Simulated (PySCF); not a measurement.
Gas-phase reaction: B3N3Cl3H3 + 6 H2 → 3 H2BNH2 + 3 HCl

Computed with PySCF and rigid-rotor harmonic-oscillator thermochemistry at 1 bar. † marks an energy on the PBE0/def2-TZVP geometry and frequencies; other levels use their own. MP2 freezes the core. 6-31G* has spherical d functions here. All species are closed-shell singlets. B3LYP is the form with VWN-RPA correlation. H2BNH2: computed as isolated molecules; such fragments, hydroxides, amides, oligomers or adducts are transient or little studied in the gas. MP2 isn't extrapolated to the basis-set limit; its ΔH°(298 K) is 524.7 kJ in def2-SVP and 496.3 kJ in def2-TZVPP. The harmonic model lacks anharmonicity and excited electronic states, which grow with temperature; levels with a mode under 35 cm⁻¹ are left out. Soft modes under 120 cm⁻¹ make the harmonic entropy rough for B3N3Cl3H3.

ΔH° and ΔS° at 298 K: B3LYP/def2-TZVP† 426 kJ, 81 J/K; HF/6-31G* 440 kJ, 86 J/K; MP2/def2-TZVPP† 496 kJ, 81 J/K; PBE0/def2-TZVP 450 kJ, 81 J/K; ωB97M-V/def2-TZVP† 474 kJ, 81 J/K.

**Question.** With the heat capacities included, give log10 K (1 bar) at 800, 1000, 1400, 1600, 1800 K from B3LYP/def2-TZVP†, HF/6-31G*, MP2/def2-TZVPP†, PBE0/def2-TZVP, ωB97M-V/def2-TZVP†.

**Answer.** 
| T (K) | B3LYP/def2-TZVP† | HF/6-31G* | MP2/def2-TZVPP† | PBE0/def2-TZVP | ωB97M-V/def2-TZVP† |
|---|---|---|---|---|---|
| 800 | -25.0 | -25.7 | -29.6 | -26.6 | -28.2 |
| 1000 | -20.0 | -20.4 | -23.6 | -21.2 | -22.5 |
| 1400 | -14.3 | -14.6 | -16.9 | -15.2 | -16.1 |
| 1600 | -12.5 | -12.8 | -14.8 | -13.3 | -14.1 |
| 1800 | -11.2 | -11.4 | -13.2 | -11.9 | -12.6 |
